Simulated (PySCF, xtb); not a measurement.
Sn(H)3(NMe2) (C₂H₉NSn), SMILES C[N](C)[SnH3].

GFN2-xTB (xtb 6.7.1) at its own geometry gives an orbital gap of 4.62 eV and a dipole moment of 1.08 D.

The structure is a stationary point at B3LYP-D3(BJ)/def2-SVP. The structure was generated by enumeration; whether it is a known compound was not checked. The def2 effective core potentials stand for the cores of Sn; spin–orbit coupling is left out.

Task: What does PBE/def2-TZVP (PySCF) give? (An estimate is asked for; the answer gives what the named calculation found.)

Result: gap 3.83 eV (levels -4.70 and -0.87 eV), dipole 0.27 D.
